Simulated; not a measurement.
C₃H₈O, charge -1, doublet, at the geometry of the source list (a state made from the parent by changing its charge; the spin is typed, not shown lowest) (a gas-phase anion, which may not be bound at this level); CAM-B3LYP/3-21G.

Input for the program:
Input for the program:
```yaml
crystal:
  periodic: [false, false, false]
  atoms:
    - {symbol: C, position_ang: [-1.07710000, 0.68590000, -0.08530000]}
    - {symbol: C, position_ang: [-0.00730000, -0.39510000, -0.24390000]}
    - {symbol: C, position_ang: [1.37640000, 0.13750000, 0.10950000]}
    - {symbol: O, position_ang: [-0.25900000, -1.49660000, 0.61110000]}
    - {symbol: H, position_ang: [-0.85500000, 1.52940000, -0.73240000]}
    - {symbol: H, position_ang: [-1.10320000, 1.02880000, 0.94600000]}
    - {symbol: H, position_ang: [-2.05950000, 0.29720000, -0.34890000]}
    - {symbol: H, position_ang: [-0.00380000, -0.74310000, -1.29220000]}
    - {symbol: H, position_ang: [1.38300000, 0.47170000, 1.14290000]}
    - {symbol: H, position_ang: [2.11220000, -0.65280000, -0.00230000]}
    - {symbol: H, position_ang: [1.63880000, 0.96700000, -0.54030000]}
    - {symbol: H, position_ang: [-1.14540000, -1.83010000, 0.43590000]}
basis:
  gaussian:
    orbitals: 3-21G.json
    symmetry_tolerance_ang: 0.01
hamiltonian:
  xc: cam_b3lyp
total_charge: -1
magnetization: {spin_polarized: true, initial_magnetization: 1}
```
The basis file holds 3-21G in the JSON format of the Basis Set Exchange.

Output, abridged:

```
Functional definition: CAM-B3LYP
629 factors; integrals over basis functions are off by at most 9.8e-4 eV
257 factors; integrals over basis functions are off by at most 6.6e-6 eV
mean field evaluation 1: about -5249.8779 eV, gradient 1.8e1 eV
mean field evaluation 2: about -5250.4929 eV, gradient 1.6e1 eV
mean field evaluation 4: about -5251.5352 eV, gradient 7.1e-1 eV
mean field evaluation 8: about -5251.6333 eV, gradient 1.0e-1 eV
mean field evaluation 16: about -5251.6340 eV, gradient 7.6e-4 eV
mean field -5251.63399673 eV, -192.9939896945 hartree, gradient 6.9e-5 eV, S^2 0.751527; 2 other end points of the search recorded, 0 dependent functions left out
reference -5251.63408221 eV, -192.9939928358 hartree; 18, 17 occupied and 34, 35 virtual orbitals, 629 factors
Total energy: -5251.63408221 eV, -192.9939928358 hartree
```
